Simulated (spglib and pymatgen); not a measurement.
```cif
data_F24Na4Rb8Sm4
_chemical_formula_sum 'Rb8 Na4 Sm4 F24'
_space_group_name_H-M_alt 'Fm-3m'
_space_group_IT_number 225
_space_group_name_Hall '-F 4 2 3'
_cell_length_a 9.12274
_cell_length_b 9.12274
_cell_length_c 9.12274
_cell_angle_alpha 90.000
_cell_angle_beta 90.000
_cell_angle_gamma 90.000
loop_
_atom_site_label
_atom_site_type_symbol
_atom_site_symmetry_multiplicity
_atom_site_Wyckoff_symbol
_atom_site_fract_x
_atom_site_fract_y
_atom_site_fract_z
_atom_site_occupancy
Rb1 Rb 8 c 0.25000 0.25000 0.25000 1
Na1 Na 4 b 0.50000 0.50000 0.50000 1
Sm1 Sm 4 a 0.00000 0.00000 0.00000 1
F1 F 24 e 0.00000 0.00000 0.24606 1
```

Problem. Decompose the zone-centre vibrations into irreducible representations and say which are IR or Raman active.

Solution. Point group m-3m, 10 atoms in the primitive cell, 30 modes. Γ = A1g + Eg + T1g + 2T2g + 5T1u + T2u. Acoustic: T1u. IR active: 4T1u. Raman active: A1g + Eg + 2T2g. Silent: T1g + T2u. (Labels as in phonopy's character tables, standard setting.)

Structure: Materials Project mp-1206690, relaxed with DFT. (spglib and pymatgen; tolerance 0.01 Å.)
